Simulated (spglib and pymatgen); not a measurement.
Film: TmPPd, Pnma (No. 62), a = 6.8438 Å, b = 3.9495 Å, c = 7.6735 Å, α = β = γ = 90.00°.

Substrate: Ge, Fd-3m, origin choice 1 (No. 227), a = b = c = 5.6749 Å, α = β = γ = 90.00°; face (001).

**Question.** How well do low-index faces of TmPPd match Ge (001)? Give a small common cell within about 3 % in length and 1 % in angle.

**Answer.** One answer among several that fit: lattice matching after Zur and McGill, cells up to 250 Å², about 3 % in length and 1 % in angle, strain as put on the film; geometry alone, chemistry at the interface ignored.

```
film face  film meshes  substrate meshes  area (Å²)  side 1 (Å)  side 2 (Å)  angle (°)  strain 1 (%)  strain 2 (%)
---------  -----------  ----------------  ---------  ----------  ----------  ---------  ------------  ------------
(100)                7                13      209.3        4.01       52.17       90.0          +1.6          -2.9
(010)             none                 –          –           –           –          –             –             –
(001)                3                 5       80.5        4.01       20.06       90.0          +1.6          -2.3
(110)             none                 –          –           –           –          –             –             –
```

Ge: Coordinates from mp-32 of the Materials Project (computed, not measured).

Structure: Materials Project mp-1207674, relaxed with DFT. By spglib and pymatgen, symprec 0.01 Å.
